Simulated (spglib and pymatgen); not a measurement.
Total pair distribution g(r) of the ideal crystal, all pairs weighted alike, broadened by a Gaussian of σ = 0.08 Å:

(r (Å), g(r)): (4.4, 0.00); (4.5, 0.04); (4.6, 1.05); (4.7, 6.12); (4.8, 10.50); (4.9, 7.11); (5.0, 1.55); (5.1, 0.08); (5.2, 0.00); (5.3, 0.00); (5.4, 0.00); (5.5, 0.00); (5.6, 0.00); (5.7, 0.00); (5.8, 0.00); (5.9, 0.00); (6.0, 0.00)

Q: Pick the candidate that matches the pair distribution.
A. Rb, Fm-3m (No. 225), a = b = c = 7.2798 Å, α = β = γ = 90.00°
B. Rb, I4/mmm (No. 139), a = b = 5.0683 Å, c = 7.4497 Å, α = β = γ = 90.00°
C. Rb, I4₁/amd, origin choice 1 (No. 141), a = b = 4.7580 Å, c = 16.9773 Å, α = β = γ = 90.00°
D. Rb, P6₃/mmc (No. 194), a = b = 5.0882 Å, c = 8.4421 Å, α = β = 90.00°, γ = 120.00°

A: C, Rb, I4₁/amd, origin choice 1 (No. 141), a = b = 4.7580 Å, c = 16.9773 Å, α = β = γ = 90.00°

Other candidates: Rb, DFT-relaxed, Materials Project mp-12628; Rb, DFT-relaxed, Materials Project mp-975519; Rb, DFT-relaxed, Materials Project mp-975129.

The structure is the DFT-relaxed one (GGA, GGA+U or r2SCAN) of Materials Project entry mp-639736. (spglib and pymatgen; tolerance 0.01 Å.)
